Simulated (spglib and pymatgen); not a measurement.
```cif
data_Cl6Zr2
_chemical_formula_sum 'Zr2 Cl6'
_space_group_name_H-M_alt 'P-31m'
_space_group_IT_number 162
_space_group_name_Hall '-P 3 2'
_cell_length_a 6.25947
_cell_length_b 6.25947
_cell_length_c 6.61822
_cell_angle_alpha 90.000
_cell_angle_beta 90.000
_cell_angle_gamma 120.000
loop_
_atom_site_label
_atom_site_type_symbol
_atom_site_symmetry_multiplicity
_atom_site_Wyckoff_symbol
_atom_site_fract_x
_atom_site_fract_y
_atom_site_fract_z
_atom_site_occupancy
Zr1 Zr 2 c 0.33333 0.66667 0.00000 1
Cl1 Cl 6 k 0.33747 0.33747 0.77158 1
```

How many optical modes are there at Γ, of which symmetry, and which show in IR and Raman spectra?

Point group -3m, 8 atoms in the primitive cell, 24 modes. Γ = 2A1g + 2A2g + 4Eg + A1u + 3A2u + 4Eu. Acoustic: A2u + Eu. IR active: 2A2u + 3Eu. Raman active: 2A1g + 4Eg. Silent: 2A2g + A1u. (Labels as in phonopy's character tables, standard setting.)

The structure is the DFT-relaxed one (GGA, GGA+U or r2SCAN) of Materials Project entry mp-569391. By spglib and pymatgen, symprec 0.01 Å.
